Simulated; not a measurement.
# Hyperfine shifts in LiFeP3O9 from spin-polarised DFT

Aim: the shifts that the unpaired electrons of Fe give to the NMR lines of 7Li, 31P and 17O in LiFeP3O9 at 330 K.

Method: DFT, PBEsol+U, plane-wave PAW, default files (PAW set soft_2), collinear spin, scalar-relativistic.

### 1. The structure

Symmetry: R3, No. 146, trigonal system. The conventional cell has a = 10.320 Å, b = 10.320 Å, c = 6.795 Å, α = 90.00°, β = 90.00°, γ = 120.00°. Nearest to Fe lie 6 O at 2.08 to 2.20 Å. Nearest to P lie 4 O at 1.49 to 1.62 Å. P has 4 O at 1.49 to 1.62 Å nearest. O has 2 P at 1.60 to 1.62 Å nearest. Nearest to O lie 1 P at 1.49 Å and 1 Fe at 2.08 Å. Farther neighbours and most contacts between anions are not listed.

The cell is a computed entry of the Materials Project; it need not be the form that is stable at ambient conditions. The run's cell holds 28 atoms, a multiple of the primitive cell, so that one ion can be reversed against another. The atoms were relaxed beforehand at this level of theory at fixed cell, with all moments parallel.

### 2. All moments parallel

The hyperfine field is read from the state with all Fe moments parallel, which stands for the saturated paramagnet. A Hubbard U holds the open shell closer to the ion than the plain functional does, which changes how much spin reaches the ligands.

input.yaml

```yaml
crystal:
  lattice:
    - [10.32037636, 5.95847206, 4.53011778]
    - [-5.16018818, 2.97923603, 2.26505889]
    - [0.0, -5.95847207, 2.26505889]
  atoms:
    - { symbol: Fe, position: [0.5072703442, 1.0145838657, 1.0145365912], spin: 4.0 }
    - { symbol: Fe, position: [1.0072703442, 1.0145838657, 1.0145365912], spin: 4.0 }
    - { symbol: P, position: [0.4779016822, 0.0865542404, 0.5123742246] }
    - { symbol: P, position: [0.9779016822, 0.0865542404, 0.5123742246] }
    - { symbol: P, position: [0.2561862532, 0.955755819, 0.0865564278] }
    - { symbol: P, position: [0.7561862532, 0.955755819, 0.0865564278] }
    - { symbol: P, position: [0.0432689535, 0.5123791162, 0.9557835336] }
    - { symbol: P, position: [0.5432689535, 0.5123791162, 0.9557835336] }
    - { symbol: O, position: [0.3643433396, 0.1287711625, 0.3626009898] }
    - { symbol: O, position: [0.8643433396, 0.1287711625, 0.3626009898] }
    - { symbol: O, position: [0.1810402617, 0.0879512184, 0.032220735] }
    - { symbol: O, position: [0.6810402617, 0.0879512184, 0.032220735] }
    - { symbol: O, position: [0.4329454288, 0.9164555397, 0.6180487001] }
    - { symbol: O, position: [0.9329454288, 0.9164555397, 0.6180487001] }
    - { symbol: O, position: [0.1813051722, 0.7286537213, 0.1287964957] }
    - { symbol: O, position: [0.6813051722, 0.7286537213, 0.1287964957] }
    - { symbol: O, position: [0.4582427486, 0.6181158737, 0.8659181368] }
    - { symbol: O, position: [0.9582427486, 0.6181158737, 0.8659181368] }
    - { symbol: O, position: [0.0160873214, 0.3620800867, 0.0879726815] }
    - { symbol: O, position: [0.5160873214, 0.3620800867, 0.0879726815] }
    - { symbol: O, position: [0.0440327264, 0.0322853972, 0.3621420029] }
    - { symbol: O, position: [0.5440327264, 0.0322853972, 0.3621420029] }
    - { symbol: O, position: [0.3090332327, 0.865863174, 0.9164668696] }
    - { symbol: O, position: [0.8090332327, 0.865863174, 0.9164668696] }
    - { symbol: O, position: [0.0643826273, 0.3626188592, 0.728685152] }
    - { symbol: O, position: [0.5643826273, 0.3626188592, 0.728685152] }
    - { symbol: Li, position: [0.3210014082, 0.642014926, 0.6419804594] }
    - { symbol: Li, position: [0.8210014082, 0.642014926, 0.6419804594] }
magnetization:
  spin_polarized: true
kpoints:
  mp_grid: { grid: [3, 5, 5] }
scf:
  lower_state_search: "off"
  occupations: { method: fermi_dirac, width: 0.02 }
hamiltonian:
  xc: pbesol
  hubbard: [{ species: Fe, l: d, u_eff: 5.3 }]
output:
  efg:
    contact_densities: true
    quadrupole_moments_barn: { O: -0.02558, Li: -0.0401 }
  forces: false
  write_density: true
  write_potential: true
  elf: true
  volumetric_format: npy
```

The run is started by

```
$ dft run input.yaml --threads 4 --pin off --max-ram 16384MiB --backend cpu --events-out ev --progress --plain --runs-dir out
```

Numbers of over 12 decimals in the logs are rounded to 6 here.

The program printed:

```text
[a pick of lines, long numbers rounded; other set-up, energy and force rows are left out]
Functional definition: PBEsol
Crystal: 28 atoms, lattice volume = 417.860 Å³
Basis set: ecut = 420 eV, 8187 PW (Γ)
Symmetry: 2 space group operations
Magnetic group: BNS 1.1 (UNI 1), of the structure as read, at distance tolerance 7.5e-5 Å
k-points: 38 of 75 (time reversal used)
Functional: x = pbesol(κ = 0.804, μ = 0.123457), c = pbesol(β = 0.046)
SCF iter   1: F=—  HF=-23882.895671 eV  |F-HF|=—  |Δ(HF+E_count)|=         —  Δρ=2.44e-1 (↑6.66e-2 ↓2.44e-1)  dr2=4.94e2  dr2_m=3.59e1  M=1.279 μB ∫|m|=1.392 μB  β_m=0.30  ethr=3.10e-3  ⟨swp⟩=7.2  Hψ=43038  notcnv=0  defer=730
preconditioner: auto → none  [metal: Δε(μ)=0.003 eV  Ē_g=16.046 eV  σ=0.020 eV  W_gap=0.04  n_scr=98 (ndim 8)  ℏωp=22.7 eV  f_vac=0.217  D(μ)=22.22/eV (n_scr^D=200)  sad-step TF]
SCF iter   2: F=—  HF=-23855.744381 eV  |F-HF|=—  |Δ(HF+E_count)|=    2.72e1  Δρ=6.09e-2 (↑5.61e-2 ↓6.09e-2)  dr2=3.66e1  dr2_m=7.08e-1  M=8.000 μB ∫|m|=8.157 μB  β_m=0.30  ethr=3.10e-3  ⟨swp⟩=4.5  Hψ=26002  notcnv=0  defer=1729
preconditioner: auto → Resta (q_TF=auto, 2.362 Å⁻¹)  ε∞=3.1  [insulator: Δε(μ)=0.139 eV  Ē_g=15.141 eV  σ=0.020 eV  W_gap=0.91  n_scr=98 (ndim 8)  ℏωp=22.0 eV  f_vac=0.216  D(μ)=1.50/eV (n_scr^D=2)  ε∞_Penn≈3.1]
SCF iter   3: F=—  HF=-23848.175289 eV  |F-HF|=—  |Δ(HF+E_count)|=    7.57e0  Δρ=3.62e-2 (↑2.62e-2 ↓3.62e-2)  dr2=9.74e0  dr2_m=4.75e-1  M=8.000 μB ∫|m|=8.075 μB  β_m=0.30  ethr=3.10e-3  ⟨swp⟩=3.4  Hψ=18364  notcnv=0  defer=1889
SCF iter   4: F=—  HF=-23847.495840 eV  |F-HF|=—  |Δ(HF+E_count)|=   6.79e-1  Δρ=2.34e-2 (↑1.50e-2 ↓2.34e-2)  dr2=3.51e0  dr2_m=2.76e-1  M=8.000 μB ∫|m|=8.059 μB  β_m=0.50  ethr=3.10e-3  ⟨swp⟩=2.5  Hψ=17847  notcnv=0  defer=1897
SCF iter   5: F=—  HF=-23848.271357 eV  |F-HF|=—  |Δ(HF+E_count)|=   7.76e-1  Δρ=8.39e-3 (↑5.28e-3 ↓8.39e-3)  dr2=5.45e-1  dr2_m=2.90e-2  M=8.000 μB ∫|m|=8.065 μB  β_m=0.58  ethr=1.99e-3  ⟨swp⟩=3.8  Hψ=12310  notcnv=0  defer=1852
SCF iter   6: F=—  HF=-23848.431896 eV  |F-HF|=—  |Δ(HF+E_count)|=   1.61e-1  Δρ=1.61e-3 (↑1.55e-3 ↓1.61e-3)  dr2=4.00e-2  dr2_m=1.91e-3  M=8.000 μB ∫|m|=8.061 μB  β_m=0.70  ethr=3.10e-4  ⟨swp⟩=3.7  Hψ=18579  notcnv=0  defer=1839
SCF iter   7: F=—  HF=-23848.452916 eV  |F-HF|=—  |Δ(HF+E_count)|=   2.10e-2  Δρ=1.05e-3 (↑9.95e-4 ↓1.05e-3)  dr2=1.63e-2  dr2_m=6.37e-5  M=8.000 μB ∫|m|=8.059 μB  β_m=0.65  ethr=2.27e-5  ⟨swp⟩=4.3  Hψ=15696  notcnv=0  defer=1839
SCF iter   8: F=—  HF=-23848.457760 eV  |F-HF|=—  |Δ(HF+E_count)|=   4.84e-3  Δρ=3.15e-4 (↑3.15e-4 ↓2.83e-4)  dr2=2.42e-3  dr2_m=4.69e-6  M=8.000 μB ∫|m|=8.058 μB  β_m=0.83  ethr=9.25e-6  ⟨swp⟩=3.8  Hψ=14227  notcnv=0  defer=1839
SCF iter   9: F=—  HF=-23848.462137 eV  |F-HF|=—  |Δ(HF+E_count)|=   4.38e-3  Δρ=2.56e-4 (↑2.56e-4 ↓2.40e-4)  dr2=8.82e-4  dr2_m=2.41e-6  M=8.000 μB ∫|m|=8.058 μB  β_m=0.71  ethr=1.38e-6  ⟨swp⟩=3.9  Hψ=14747  notcnv=0  defer=1839
SCF iter  10: F=—  HF=-23848.462317 eV  |F-HF|=—  |Δ(HF+E_count)|=   1.80e-4  Δρ=4.16e-5 (↑4.02e-5 ↓4.16e-5)  dr2=3.04e-5  dr2_m=1.47e-6  M=8.000 μB ∫|m|=8.058 μB  β_m=0.78  ethr=5.01e-7  ⟨swp⟩=2.3  Hψ=13319  notcnv=0  defer=1839
SCF iter  11: F=—  HF=-23848.461920 eV  |F-HF|=—  |Δ(HF+E_count)|=   3.97e-4  Δρ=1.91e-5 (↑1.91e-5 ↓1.45e-5)  dr2=4.92e-6  dr2_m=5.73e-8  M=8.000 μB ∫|m|=8.058 μB  β_m=0.89  ethr=1.73e-8  ⟨swp⟩=3.0  Hψ=13611  notcnv=0  defer=1839
SCF iter  12: F=—  HF=-23848.461931 eV  |F-HF|=—  |Δ(HF+E_count)|=   1.10e-5  Δρ=1.15e-5 (↑1.15e-5 ↓1.12e-5)  dr2=1.65e-6  dr2_m=1.07e-8  M=8.000 μB ∫|m|=8.058 μB  β_m=0.78  ethr=2.80e-9  ⟨swp⟩=3.4  Hψ=17067  notcnv=0  defer=1839
SCF iter  13: F=—  HF=-23848.461931 eV  |F-HF|=—  |Δ(HF+E_count)|=   5.38e-8  Δρ=4.70e-6 (↑4.41e-6 ↓4.70e-6)  dr2=2.41e-7  dr2_m=5.15e-9  M=8.000 μB ∫|m|=8.058 μB  β_m=0.77  ethr=9.36e-10  ⟨swp⟩=2.6  Hψ=13014  notcnv=0  defer=1839
SCF iter  14: F=-23848.461931 eV  HF=-23848.461931 eV  |F-HF|=2.88e-8  |Δ(HF+E_count)|=   1.33e-7  Δρ=2.25e-6 (↑1.30e-6 ↓2.25e-6)  dr2=2.82e-8  dr2_m=3.36e-9  M=8.000 μB ∫|m|=8.058 μB  ethr=5.68e-11  ⟨swp⟩=18.0  Hψ=54387  notcnv=0
SCF 1 converged in 14 iterations: F = -23848.461931 eV  dr2 = 2.82e-8
SCF converged after 14 iterations
Magnetization: 8.0000 μB (92.0000 up, 84.0000 down)
Absolute magnetization: 8.0570 μB (∫|ρ↑−ρ↓|, with the PAW one-centre terms)
Per-site moments (μB) at R_I (Å): [(3.456563, 0.856068), (3.456563, 0.856068), (0.00266256, 0.615239), (0.00266256, 0.615239), (0.00266474, 0.615246), (0.00266474, 0.615246), (0.00266622, 0.615261), (0.00266622, 0.615261), (0.00186364, 0.659540), (0.00186364, 0.659540), (0.016977, 0.615246), (0.016977, 0.615246), (0.015223, 0.620872), (0.015223, 0.620872), (0.00186509, 0.659553), (0.00186509, 0.659553), (0.015220, 0.620874), (0.015220, 0.620874), (0.016985, 0.615261), (0.016985, 0.615261), (0.016964, 0.615239), (0.016964, 0.615239), (0.015223, 0.620879), (0.015223, 0.620879), (0.00186488, 0.659559), (0.00186488, 0.659559), (-0.000765183, 0.811543), (-0.000765183, 0.811543)]
Free energy (F): -23848.461931 eV
Fermi energy:    4.453140 eV
--- PAW observables at the nuclei: V_zz in 10²¹ V/m², potentials from the cell's mean, atoms counted from 1 ---
  atom   1  Fe V_zz =   -20.189656   η = 0.0029   by run symmetry: allowed
[...]
electrostatic potential = -615.895791 V   contact ρ = 2141.870902 e/Å³   contact ρ_s (e/Å³): all electrons +0.024376, valence +0.027635
  atom  11  O  V_zz =    +8.673691   η = 0.2606   by run symmetry: allowed   C_q = -5.3649 MHz
            electrostatic potential = -617.533203 V   contact ρ = 2143.194052 e/Å³   contact ρ_s (e/Å³): all electrons +0.410763, valence +0.434026
  atom  12  O  V_zz =    +8.673691   η = 0.2606   by run symmetry: allowed   C_q = -5.3649 MHz
            electrostatic potential = -617.533203 V   contact ρ = 2143.194052 e/Å³   contact ρ_s (e/Å³): all electrons +0.410763, valence +0.434026
  atom  13  O  V_zz =    +8.947084   η = 0.3904   by run symmetry: allowed   C_q = -5.5340 MHz
            electrostatic potential = -617.317612 V   contact ρ = 2142.581748 e/Å³   contact ρ_s (e/Å³): all electrons +0.341777, valence +0.363909
  atom  14  O  V_zz =    +8.947084   η = 0.3904   by run symmetry: allowed   C_q = -5.5340 MHz
            electrostatic potential = -617.317612 V   contact ρ = 2142.581748 e/Å³   contact ρ_s (e/Å³): all electrons +0.341777, valence +0.363909
  atom  15  O  V_zz =   +12.616736   η = 0.5518   by run symmetry: allowed   C_q = -7.8037 MHz
            electrostatic potential = -615.895784 V   contact ρ = 2141.871116 e/Å³   contact ρ_s (e/Å³): all electrons +0.024411, valence +0.027672
  atom  16  O  V_zz =   +12.616736   η = 0.5518   by run symmetry: allowed   C_q = -7.8037 MHz
            electrostatic potential = -615.895784 V   contact ρ = 2141.871116 e/Å³   contact ρ_s (e/Å³): all electrons +0.024411, valence +0.027672
  atom  17  O  V_zz =    +8.948582   η = 0.3901   by run symmetry: allowed   C_q = -5.5349 MHz
            electrostatic potential = -617.317783 V   contact ρ = 2142.581873 e/Å³   contact ρ_s (e/Å³): all electrons +0.341840, valence +0.363960
  atom  18  O  V_zz =    +8.948582   η = 0.3901   by run symmetry: allowed   C_q = -5.5349 MHz
            electrostatic potential = -617.317783 V   contact ρ = 2142.581873 e/Å³   contact ρ_s (e/Å³): all electrons +0.341840, valence +0.363960
  atom  19  O  V_zz =    +8.673072   η = 0.2606   by run symmetry: allowed   C_q = -5.3645 MHz
            electrostatic potential = -617.532532 V   contact ρ = 2143.194407 e/Å³   contact ρ_s (e/Å³): all electrons +0.410601, valence +0.433890
  atom  20  O  V_zz =    +8.673072   η = 0.2606   by run symmetry: allowed   C_q = -5.3645 MHz
            electrostatic potential = -617.532532 V   contact ρ = 2143.194407 e/Å³   contact ρ_s (e/Å³): all electrons +0.410601, valence +0.433890
  atom  21  O  V_zz =    +8.671023   η = 0.2611   by run symmetry: allowed   C_q = -5.3632 MHz
            electrostatic potential = -617.533271 V   contact ρ = 2143.196218 e/Å³   contact ρ_s (e/Å³): all electrons +0.410571, valence +0.433814
  atom  22  O  V_zz =    +8.671023   η = 0.2611   by run symmetry: allowed   C_q = -5.3632 MHz
            electrostatic potential = -617.533271 V   contact ρ = 2143.196218 e/Å³   contact ρ_s (e/Å³): all electrons +0.410571, valence +0.433814
  atom  23  O  V_zz =    +8.948051   η = 0.3901   by run symmetry: allowed   C_q = -5.5346 MHz
            electrostatic potential = -617.317731 V   contact ρ = 2142.581707 e/Å³   contact ρ_s (e/Å³): all electrons +0.341732, valence +0.363865
  atom  24  O  V_zz =    +8.948051   η = 0.3901   by run symmetry: allowed   C_q = -5.5346 MHz
            electrostatic potential = -617.317731 V   contact ρ = 2142.581707 e/Å³   contact ρ_s (e/Å³): all electrons +0.341732, valence +0.363865
  atom  25  O  V_zz =   +12.617499   η = 0.5514   by run symmetry: allowed   C_q = -7.8042 MHz
            electrostatic potential = -615.895797 V   contact ρ = 2141.870207 e/Å³   contact ρ_s (e/Å³): all electrons +0.024392, valence +0.027653
  atom  26  O  V_zz =   +12.617499   η = 0.5514   by run symmetry: allowed   C_q = -7.8042 MHz
            electrostatic potential = -615.895797 V   contact ρ = 2141.870207 e/Å³   contact ρ_s (e/Å³): all electrons +0.024392, valence +0.027653
  atom  27  Li V_zz =    +0.188162   η = 0.0010   by run symmetry: allowed   C_q = -0.1824 MHz
            electrostatic potential = -164.634375 V   contact ρ = 92.846056 e/Å³   contact ρ_s (e/Å³): all electrons -0.002111, valence -0.002189
  atom  28  Li V_zz =    +0.188162   η = 0.0010   by run symmetry: allowed   C_q = -0.1824 MHz
            electrostatic potential = -164.634375 V   contact ρ = 92.846056 e/Å³   contact ρ_s (e/Å³): all electrons -0.002111, valence -0.002189
--- Band table (eV; the first three rows and the last of 76) ---
  k-point 0 ↑: bands = ["-85.2832", "-85.2832", "-52.0065", "-52.0065", "-52.0031", "-52.0031", "-50.3601", "-50.3601", "-41.3370", "-41.3369", "-20.2130", "-19.8061", "-19.7827", "-18.7356", "-18.7354", "-17.6731", "-17.4982", "-16.8851", "-16.8850", "-16.7065", "-16.6532", "-16.5902", "-16.1745", "-16.1373", "-16.1372", "-16.1069", "-16.0835", "-16.0636", "-9.4342", "-8.5484", "-8.5479", "-7.1112", "-6.9869", "-6.1 [...]
  k-point 1 ↑: bands = ["-85.2832", "-85.2832", "-52.0065", "-52.0065", "-52.0031", "-52.0031", "-50.3601", "-50.3601", "-41.3369", "-41.3369", "-20.1438", "-20.0443", "-19.4356", "-19.2074", "-18.2498", "-18.0271", "-17.2303", "-17.1010", "-16.7448", "-16.7428", "-16.6440", "-16.5677", "-16.1979", "-16.1551", "-16.1224", "-16.1205", "-16.0691", "-16.0689", "-9.2776", "-9.0846", "-7.9141", "-7.6468", "-6.5337", "-6.3 [...]
  k-point 2 ↑: bands = ["-85.2832", "-85.2832", "-52.0065", "-52.0065", "-52.0031", "-52.0031", "-50.3601", "-50.3601", "-41.3370", "-41.3369", "-20.1717", "-19.9416", "-19.6204", "-18.9937", "-18.5067", "-17.8069", "-17.3856", "-16.9896", "-16.8284", "-16.7078", "-16.5999", "-16.5385", "-16.2419", "-16.1716", "-16.1280", "-16.1098", "-16.0806", "-16.0585", "-9.3935", "-8.8528", "-8.2685", "-7.3191", "-6.8026", "-6.2 [...]
  k-point 37 ↓: bands = ["-81.0241", "-81.0241", "-47.5263", "-47.5263", "-47.5252", "-47.5252", "-46.8230", "-46.8230", "-41.3381", "-41.3381", "-20.1023", "-20.0534", "-19.3635", "-19.2655", "-18.1498", "-18.0871", "-17.1440", "-17.1019", "-16.7437", "-16.6870", "-16.5831", "-16.4884", "-16.1505", "-16.1358", "-16.0799", "-16.0520", "-16.0135", "-15.9957", "-9.1935", "-9.1210", "-7.7742", "-7.7597", "-6.4358", "-6. [...]
Occupation matrices written to <dir>
```

It took 4.4 min on 4 threads of Arm Neoverse V1, shared host; peak memory 3.5 GiB; 17 min of CPU time.

The cell holds 8.00 μB on 2 Fe, so S = 2.00. The contact field is B = (2μ₀/3) μB ρ_s, 7.769 T for 1 e/Å³, and A_iso = γB/(2πS) sums over all ions. The valence part leaves out the polarisation of the shells that the files keep in the core (H has none; for Li and Na most or all inner electrons count as valence):

```tsv
site	atom	atoms in cell	links to Fe	field (T)	valence part (T)	A_iso (MHz)
Li	27	2	1 Fe through links of 75° (3)	-0.0164	-0.0170	-0.136
P	3	6	2 Fe through links of 125 to 128° (2)	1.25	1.23	10.8
O(1)	9	6	no Fe within 3.2 Å	0.189	0.215	-0.547
O(2)	11	6	bonded to 1 Fe at 2.08 Å	3.19	3.37	-9.21
O(3)	13	6	bonded to 1 Fe at 2.20 Å	2.66	2.83	-7.67
```

Spin density in the ac plane at fractional y = 0.015, with atoms of Fe and O within 0.2 Å of it.

Values in e/Å³, 10 rows by 16 columns, each cell a mean:
```
1.5 0.0 0.0 0.0 0.0 0.0 0.0 1.1 1.5 0.0 0.0 0.0 0.0 0.0 0.0 1.1
0.1 0.0 0.0 0.0 0.0 0.0 0.0 0.1 0.1 0.0 0.0 0.0 0.0 0.0 0.0 0.1
0.0 0.0 0.0 0.0 0.0 0.0 0.0 0.0 0.0 0.0 0.0 0.0 0.0 0.0 0.0 0.0
0.0 0.0 0.0 0.0 0.0 0.0 0.0 0.0 0.0 0.0 0.0 0.0 0.0 0.0 0.0 0.0
0.0 0.0 0.0 0.0 0.0 0.0 0.0 0.0 0.0 0.0 0.0 0.0 0.0 0.0 0.0 0.0
0.0 0.0 0.0 0.0 0.0 0.0 0.0 0.0 0.0 0.0 0.0 0.0 0.0 0.0 0.0 0.0
0.0 0.0 0.0 0.0 0.0 0.0 0.0 0.0 0.0 0.0 0.0 0.0 0.0 0.0 0.0 0.0
0.0 0.0 0.0 0.0 0.0 0.0 0.0 0.0 0.0 0.0 0.0 0.0 0.0 0.0 0.0 0.0
0.7 0.1 0.0 0.0 0.0 0.0 0.0 0.1 0.7 0.1 0.0 0.0 0.0 0.0 0.0 0.1
4.7 0.2 0.0 0.0 0.0 0.0 0.0 1.4 4.7 0.2 0.0 0.0 0.0 0.0 0.0 1.4
```
Columns run along a (12.7 Å), rows up along c (6.4 Å). Atoms in or near the plane, at fractional coordinates: Fe at (0.51, 0.01), Fe at (0.01, 0.01), O at (0.04, 0.36), O at (0.54, 0.36).

(Continued in part 2 of 2.)

[Logs are printed without paths, hosts, clocks, repeated set-up lines and the standing remarks that a program may print on its own settings, such as how far it seeks lower states.]

[Hosts, paths, dates, database ids (printed as entryN), source tags and the programs' standing remarks are cut or masked in the printed files.]
